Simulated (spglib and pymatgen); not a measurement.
Simulated powder pattern, Fe Kα, λ = 1.93735 Å (kinematic, ideal powder, no thermal factors, no anomalous dispersion; the 14 strongest lines at most, above 1 %, up to 2θ = 90°):

| 2θ (°) | I/Imax (%) |
|---|---|
| 30.49 | 58 |
| 33.76 | 14 |
| 34.19 | 36 |
| 34.30 | 100 |
| 35.81 | 86 |
| 36.11 | 64 |
| 42.57 | 29 |
| 44.14 | 15 |
| 50.26 | 14 |
| 50.58 | 28 |
| 57.03 | 17 |
| 63.04 | 24 |
| 64.75 | 14 |
| 67.14 | 14 |

**Question.** Which structure gives this pattern?
A) Cs2SO4, Pnma (No. 62), a = 8.2540 Å, b = 6.2504 Å, c = 10.9433 Å, α = β = γ = 90.00°
B) Cs2Mn3S4, Ibam (No. 72), a = 6.0833 Å, b = 11.6128 Å, c = 14.1715 Å, α = β = γ = 90.00°
C) Cs2Ni3S4, P6₃/mmc (No. 194), a = b = 5.8491 Å, c = 15.2169 Å, α = β = 90.00°, γ = 120.00°
D) Y2S2O, P2₁/c (No. 14), a = 8.2754 Å, b = 6.8896 Å, c = 6.8649 Å, α = γ = 90.00°, β = 99.52°

**Answer.** A, Cs2SO4, Pnma (No. 62), a = 8.2540 Å, b = 6.2504 Å, c = 10.9433 Å, α = β = γ = 90.00°

Other candidates: Cs2Mn3S4, DFT-relaxed, Materials Project mp-2884; Cs2Ni3S4, DFT-relaxed, Materials Project mp-28486; Y2S2O, DFT-relaxed, Materials Project mp-8869.

Structure: Materials Project mp-505782, relaxed with DFT. By spglib and pymatgen, symprec 0.01 Å.
